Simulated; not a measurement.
A self-consistent single point of a (111) slab of Ir (cut from a parent of space group no. 225; 5 atoms in the cell) with the unnamed code.

Level of theory: PBE (plane waves, PAW; the unnamed code).

```yaml
crystal:
  lattice:
    - [2.70171, 0.00000, 0.00000]
    - [1.35086, 2.33975, 0.00000]
    - [0.00000, 0.00000, 22.82371]
  atoms:
    - { symbol: Ir, position: [0.33333, 0.33333, 0.30670] }
    - { symbol: Ir, position: [0.66667, 0.66667, 0.40335] }
    - { symbol: Ir, position: [0.00000, 0.00000, 0.50000] }
    - { symbol: Ir, position: [0.33333, 0.33333, 0.59665] }
    - { symbol: Ir, position: [0.66667, 0.66667, 0.69330] }
```

Reference input (self-consistent single point, DFT, PBE, plane waves, default PAW files): basis.ecutwfc = 420 eV; kpoints.mp_grid.grid = 13 13 1; hamiltonian.xc = pbe; hamiltonian.pseudopotentials = {kind: paw} (the program's default PAW files); scf.occupations.method = gaussian; scf.occupations.width = 0.1 eV. This run's input differs from it in these lines:

Input for the unnamed code:
```diff
@@ -15,3 +15,3 @@
   mp_grid:
-    grid: [13, 13, 1]
+    grid: [26, 26, 1]
 hamiltonian:
```

Output, abridged:

```
SCF iter   1: F=—  HF=-59674.745643 eV  |F-HF|=—  |Δ(HF+E_count)|=         —  Δρ=9.98e-3  dr2=1.65e0  ethr=1.77e-3  ⟨swp⟩=8.3  Hψ=16045  notcnv=0  defer=15
all-band conjugate gradients solve this SCF's bands
preconditioner: auto → LDOS
SCF iter   2: F=—  HF=-59674.718757 eV  |F-HF|=—  |Δ(HF+E_count)|=   2.69e-2  Δρ=3.47e-3  dr2=1.65e-2  ethr=1.77e-3  ⟨swp⟩=1.2  Hψ=4143  notcnv=0  defer=40
   [... lines left out ...]
SCF iter   5: F=—  HF=-59674.716398 eV  |F-HF|=—  |Δ(HF+E_count)|=   1.17e-4  Δρ=1.13e-4  dr2=1.41e-4  ethr=2.82e-6  ⟨swp⟩=1.7  Hψ=4217  notcnv=0  defer=75
SCF iter   6: F=—  HF=-59674.716391 eV  |F-HF|=—  |Δ(HF+E_count)|=   6.55e-6  Δρ=3.26e-5  dr2=2.63e-6  ethr=1.66e-7  ⟨swp⟩=2.1  Hψ=5070  notcnv=0  defer=75
SCF iter   7: F=—  HF=-59674.716390 eV  |F-HF|=—  |Δ(HF+E_count)|=   8.11e-7  Δρ=6.71e-6  dr2=1.26e-7  ethr=3.10e-9  ⟨swp⟩=2.7  Hψ=6805  notcnv=0  defer=71
SCF iter   8: F=-59674.716390 eV  HF=-59674.716390 eV  |F-HF|=1.47e-8  |Δ(HF+E_count)|=   1.71e-7  Δρ=2.11e-6  dr2=5.64e-9  ethr=1.18e-10  ⟨swp⟩=12.4  Hψ=16071  notcnv=0
SCF 1 converged in 8 iterations: F = -59674.716390 eV  dr2 = 5.64e-9
Free energy (F): -59674.716390 eV
Internal energy: -59674.686384 eV  (E = F + TS)
E sigma→0 (E₀):  -59674.701387 eV
Entropy (-TS):   -0.030006 eV (-6.001 meV/atom)
Fermi energy:    9.795039 eV
--- Forces (eV/Å), atoms counted from 1 ---
  atom   1  Ir    -0.00000000    -0.00000000    -0.08536156
  atom   2  Ir    -0.00000000    -0.00000000    -0.37704404
  atom   3  Ir     0.00000000     0.00000000     0.00000000
  atom   4  Ir     0.00000000     0.00000000     0.37704404
  atom   5  Ir     0.00000000     0.00000000     0.08536156
--- Stress (GPa, compression-positive) ---
        1.465541      -0.000000      -0.000000
       -0.000000       1.465541       0.000000
       -0.000000      -0.000000       2.683542
  P = ⅓ Tr σ = 1.8715 GPa (18.715 kbar)
  The stress holds the Pulay correction. Without it, at fixed plane waves, as pw.x and ABINIT print it: P = 1.8287 GPa
```

The run converged in 8 iterations. Against the reference run the free energy goes down by 3.4 meV/atom and the largest force goes from 0.438 to 0.377 eV/Å.

The starting cell has typed, rounded lattice constants, without a prior relaxation at this level. The slab is cut from that crystal, and its faces are unrelaxed. Its lattice was rescaled by up to half a per cent. Spin-orbit coupling is off. Spin polarisation is off.
